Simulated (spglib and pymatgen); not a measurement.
ErAlPt: one structure

```yaml
crystal:
  lattice:
    - [6.83122, 0.00000, 0.00000]
    - [0.00000, 4.37059, 0.00000]
    - [0.00000, 0.00000, 7.68336]
  atoms:
    - { symbol: Er, position: [0.97200, 0.25000, 0.31883] }
    - { symbol: Er, position: [0.02800, 0.75000, 0.68117] }
    - { symbol: Er, position: [0.52800, 0.75000, 0.81883] }
    - { symbol: Er, position: [0.47200, 0.25000, 0.18117] }
    - { symbol: Al, position: [0.35596, 0.25000, 0.56388] }
    - { symbol: Al, position: [0.64404, 0.75000, 0.43612] }
    - { symbol: Al, position: [0.14404, 0.75000, 0.06388] }
    - { symbol: Al, position: [0.85596, 0.25000, 0.93612] }
    - { symbol: Pt, position: [0.22883, 0.25000, 0.88307] }
    - { symbol: Pt, position: [0.77117, 0.75000, 0.11693] }
    - { symbol: Pt, position: [0.27117, 0.75000, 0.38307] }
    - { symbol: Pt, position: [0.72883, 0.25000, 0.61693] }
```

Q: Compute the reciprocal basis b1, b2, b3 (a_i·b_j = 2π δ_ij).

A: rows in 1/Å:
```
0.9198  0.0000  0.0000
0.0000  1.4376  0.0000
0.0000  0.0000  0.8178
```

Zone volume 1.081 Å⁻³.

Q: Reduce the Γ-centred 4×5×3 Monkhorst–Pack mesh by symmetry and time reversal: how many points are left?

A: 18 of 60.

The structure is the DFT-relaxed one (GGA, GGA+U or r2SCAN) of Materials Project entry mp-1102457. By spglib and pymatgen, symprec 0.01 Å.
